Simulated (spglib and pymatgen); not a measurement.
Space group Cc (No. 9); a = 6.305 Å, b = 10.993 Å, c = 10.312 Å, α = γ = 90.00°, β = 90.40°

```json
[
 {"atom": "Ba", "site": "4a", "symmetry": "1", "x": "0.4950", "y": "0.1683", "z": "0.0031"},
 {"atom": "Lu", "site": "4a", "symmetry": "1", "x": "0.0005", "y": "0.6683", "z": "0.3787"},
 {"atom": "Co", "site": "4a", "symmetry": "1", "x": "0.4976", "y": "0.5011", "z": "0.4426"},
 {"atom": "Co", "site": "4a", "symmetry": "1", "x": "0.2357", "y": "0.4194", "z": "0.1885"},
 {"atom": "Co", "site": "4a", "symmetry": "1", "x": "0.2479", "y": "0.0938", "z": "0.6881"},
 {"atom": "Co", "site": "4a", "symmetry": "1", "x": "0.0087", "y": "0.1707", "z": "0.1848"},
 {"atom": "O", "site": "4a", "symmetry": "1", "x": "0.2644", "y": "0.7446", "z": "0.2657"},
 {"atom": "O", "site": "4a", "symmetry": "1", "x": "0.2720", "y": "0.2592", "z": "0.2433"},
 {"atom": "O", "site": "4a", "symmetry": "1", "x": "0.4969", "y": "0.0051", "z": "0.2462"},
 {"atom": "O", "site": "4a", "symmetry": "1", "x": "0.4934", "y": "0.4982", "z": "0.2478"},
 {"atom": "O", "site": "4a", "symmetry": "1", "x": "0.2243", "y": "0.1124", "z": "0.4982"},
 {"atom": "O", "site": "4a", "symmetry": "1", "x": "0.0408", "y": "0.1679", "z": "0.9977"},
 {"atom": "O", "site": "4a", "symmetry": "1", "x": "0.2178", "y": "0.4407", "z": "0.0062"}
]
```

### Question
Do the factor-group analysis of the Γ-point phonons.

### Answer
Point group m, 26 atoms in the primitive cell, 78 modes. Γ = 39A' + 39A''. Acoustic: 2A' + A''. IR active: 37A' + 38A''. Raman active: 37A' + 38A''. Silent: none. (Labels as in phonopy's character tables, standard setting.)

Structure: Materials Project mp-1193997, relaxed with DFT. By spglib and pymatgen, symprec 0.01 Å.
